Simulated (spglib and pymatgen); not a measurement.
```
Tl(FeTe)3
1.0
    9.45291     0.00000     0.00000
   -4.72645     8.18646     0.00000
    0.00000     0.00000     4.25185
Tl Fe Te
2 6 6
Direct
  0.33333   0.66667   0.75000
  0.66667   0.33333   0.25000
  0.14142   0.97947   0.75000
  0.85858   0.02053   0.25000
  0.16195   0.14142   0.25000
  0.83805   0.85858   0.75000
  0.02053   0.16195   0.75000
  0.97947   0.83805   0.25000
  0.34644   0.30208   0.75000
  0.65356   0.69792   0.25000
  0.04436   0.34644   0.25000
  0.95564   0.65356   0.75000
  0.69792   0.04436   0.75000
  0.30208   0.95564   0.25000
```

Question: Compute the reciprocal basis b1, b2, b3 (a_i·b_j = 2π δ_ij).

Answer: rows in 1/Å:
```
0.6647  0.3838  0.0000
0.0000  0.7675  0.0000
0.0000  0.0000  1.4778
```

Zone volume 0.7539 Å⁻³.

Question: Reduce the Γ-centred 4×4×6 Monkhorst–Pack mesh by symmetry and time reversal: how many points are left?

Answer: 16 of 96.

Question: Which high-symmetry points and path would a band plot use?

Answer: Several could match; the one computed here: the path of Hinuma et al. (seekpath, lattice type hP2): Γ–M, M–K, K–Γ, Γ–A, A–L, L–H, H–A, L–M, H–K.

```
point      k1      k2      k3
-----  ------  ------  ------
Γ      0.0000  0.0000  0.0000
M      0.5000  0.0000  0.0000
K      0.3333  0.3333  0.0000
A      0.0000  0.0000  0.5000
L      0.5000  0.0000  0.5000
H      0.3333  0.3333  0.5000
```

Coordinates from mp-3708 of the Materials Project (computed, not measured). By spglib and pymatgen, symprec 0.01 Å.
